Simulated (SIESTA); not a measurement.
Band structure of Na₄WO₅ (P1, 20 atoms in the cell).

```
CELL_PARAMETERS angstrom
      5.62317     0.00000     0.00000
     -1.17896     5.52168     0.00000
     -2.76342    -2.29328     7.61151
ATOMIC_POSITIONS crystal
  Na 0.69112 0.49284 0.89964
  Na 0.30782 0.50559 0.09824
  Na 0.86292 0.49589 0.28732
  Na 0.12048 0.50314 0.70288
  Na 0.69718 0.98957 0.39983
  Na 0.31547 0.99755 0.60974
  Na 0.52279 0.50432 0.49322
  Na 0.49511 0.00584 0.00500
  W  0.89109 0.00124 0.79390
  W  0.10888 0.00907 0.21488
  O  0.22953 0.21088 0.84834
  O  0.75448 0.77780 0.14155
  O  0.91461 0.78132 0.59779
  O  0.08782 0.21891 0.39658
  O  0.42694 0.22349 0.23621
  O  0.55910 0.77747 0.76273
  O  0.07984 0.80426 0.95972
  O  0.92618 0.19471 0.04303
  O  0.25840 0.78228 0.31639
  O  0.75026 0.22385 0.69299
```

Method of the run: GGA PBEsol, numerical atomic orbitals TZP, PseudoDojo PBEsol standard norm-conserving potentials (rewritten from UPF to PSML) run with SIESTA.

Settings: XC.functional = GGA; XC.authors = PBEsol; potentials = PseudoDojo PBEsol standard; PAO.BasisSize = TZP; PAO.EnergyShift = 0.01 Ry; MeshCutoff = 350 Ry; kgrid.MonkhorstPack = 5 5 3; OccupationFunction = FD; ElectronicTemperature = 10 K; MaxSCFIterations = 150; SCF.Mixer.Method = Pulay; SCF.Mixer.Weight = 0.2; SCF.Mixer.History = 8; SCF.DM.Tolerance = 1.0E-04.

The starting cell comes from a database of computed structures (which also holds hypothetical and non-ambient phases and stackings), without a prior relaxation at this level. Its atoms were displaced at random from the sites of space group no. 2. Spin-orbit coupling is off. Values carry the incompleteness of an atom-centred basis.

Q: Predict the gap along the standard path and the places of the band edges.

A: The gap along the path is 3.04 eV, direct at Y to within 0.01 eV. Another conduction valley lies within 0.1 eV, so the order of the valleys is not sure.

Levels in eV from the top of the valence band on the path, bands 77 to 81:
```tsv
point	77	78	79	80	81
X	-0.50	-0.39	-0.26	-0.02	3.21
Γ	-0.57	-0.36	-0.28	-0.03	3.13
Y	-0.56	-0.54	-0.29	0.00	3.04
L	-0.56	-0.52	-0.33	-0.02	3.18
Z	-0.71	-0.49	-0.27	-0.04	3.14
N	-0.69	-0.58	-0.27	-0.05	3.09
M	-0.54	-0.41	-0.32	-0.06	3.07
R	-0.56	-0.45	-0.30	-0.07	3.07
```

Higher empty bands are left out: an atom-centred basis made for the valence describes them poorly.
